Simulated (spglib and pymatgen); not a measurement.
Ba3GeS5 in Pnma

Space group Pnma (No. 62); a = 12.1540 Å, b = 9.6307 Å, c = 8.7099 Å, α = 90.00°, β = 90.00°, γ = 90.00°

```json
[
 {"atom": "Ba", "site": "8d", "symmetry": "1", "x": "0.3178", "y": "0.0185", "z": "0.0770"},
 {"atom": "Ba", "site": "4c", "symmetry": ".m.", "x": "0.0197", "y": "0.7500", "z": "0.1132"},
 {"atom": "Ge", "site": "4c", "symmetry": ".m.", "x": "0.0993", "y": "0.2500", "z": "0.3056"},
 {"atom": "S", "site": "8d", "symmetry": "1", "x": "0.0563", "y": "0.0610", "z": "0.1804"},
 {"atom": "S", "site": "4c", "symmetry": ".m.", "x": "0.0025", "y": "0.2500", "z": "0.5180"},
 {"atom": "S", "site": "4c", "symmetry": ".m.", "x": "0.2793", "y": "0.2500", "z": "0.3496"},
 {"atom": "S", "site": "4c", "symmetry": ".m.", "x": "0.2346", "y": "0.2500", "z": "0.8185"}
]
```

**Question.** Generate every atomic position in the conventional cell.

**Answer.** 36 atoms, in fractional coordinates:

```csv
atom,x,y,z
Ba,0.1822,0.5185,0.5770
Ba,0.1822,0.9815,0.5770
Ba,0.3178,0.0185,0.0770
Ba,0.3178,0.4815,0.0770
Ba,0.6822,0.5185,0.9230
Ba,0.6822,0.9815,0.9230
Ba,0.8178,0.0185,0.4230
Ba,0.8178,0.4815,0.4230
Ba,0.0197,0.7500,0.1132
Ba,0.4803,0.2500,0.6132
Ba,0.5197,0.7500,0.3868
Ba,0.9803,0.2500,0.8868
Ge,0.0993,0.2500,0.3056
Ge,0.4007,0.7500,0.8056
Ge,0.5993,0.2500,0.1944
Ge,0.9007,0.7500,0.6944
S,0.0563,0.0610,0.1804
S,0.0563,0.4390,0.1804
S,0.4437,0.5610,0.6804
S,0.4437,0.9390,0.6804
S,0.5563,0.0610,0.3196
S,0.5563,0.4390,0.3196
S,0.9437,0.5610,0.8196
S,0.9437,0.9390,0.8196
S,0.0025,0.2500,0.5180
S,0.4975,0.7500,0.0180
S,0.5025,0.2500,0.9820
S,0.9975,0.7500,0.4820
S,0.2207,0.7500,0.8496
S,0.2793,0.2500,0.3496
S,0.7207,0.7500,0.6504
S,0.7793,0.2500,0.1504
S,0.2346,0.2500,0.8185
S,0.2654,0.7500,0.3185
S,0.7346,0.2500,0.6815
S,0.7654,0.7500,0.1815
```

The structure is the DFT-relaxed one (GGA, GGA+U or r2SCAN) of Materials Project entry mp-1200759. By spglib and pymatgen, symprec 0.01 Å.
